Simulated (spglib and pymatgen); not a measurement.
Space group P4₂/mnm (No. 136); a = 8.236 Å, b = 8.236 Å, c = 7.678 Å, α = 90.00°, β = 90.00°, γ = 90.00°

```tsv
atom	site	symmetry	x	y	z
Y	4d	-4..	0.0000	0.5000	0.2500
Y	4f	m.2m	0.1531	0.1531	0.0000
Y	4g	m.2m	0.2006	0.2006	0.5000
Al	8j	..m	0.3820	0.3820	0.1975
```

**Question.** Decompose the zone-centre vibrations into irreducible representations and say which are IR or Raman active.

**Answer.** Point group 4/mmm, 20 atoms in the primitive cell, 60 modes. Γ = 4A1g + 3A2g + 4B1g + 5B2g + 7Eg + 2A1u + 5A2u + 4B1u + B2u + 9Eu. Acoustic: A2u + Eu. IR active: 4A2u + 8Eu. Raman active: 4A1g + 4B1g + 5B2g + 7Eg. Silent: 3A2g + 2A1u + 4B1u + B2u. (Labels as in phonopy's character tables, standard setting.)

**Question.** Can this crystal be polar, piezoelectric or chiral, and how many independent tensor components has it?

**Answer.** 
```
Quantity                                                                               Result
------------------------  -------------------------------------------------------------------
Point group                                                                             4/mmm
Centre of inversion                                                                       yes
Chiral (Sohncke) group                                                                     no
Spontaneous polarisation                                                            forbidden
Dielectric tensor                                       2 independent; non-zero ε11, ε22, ε33
Piezoelectric tensor                                                                 all zero
Elastic tensor            6 independent; non-zero C11, C12, C13, C22, C23, C33, C44, C55, C66
```

(Cartesian frame: a along x, b in the xy plane; Voigt indices.)

Structure: Materials Project mp-16723, relaxed with DFT. Worked out with spglib and pymatgen to 0.01 Å.
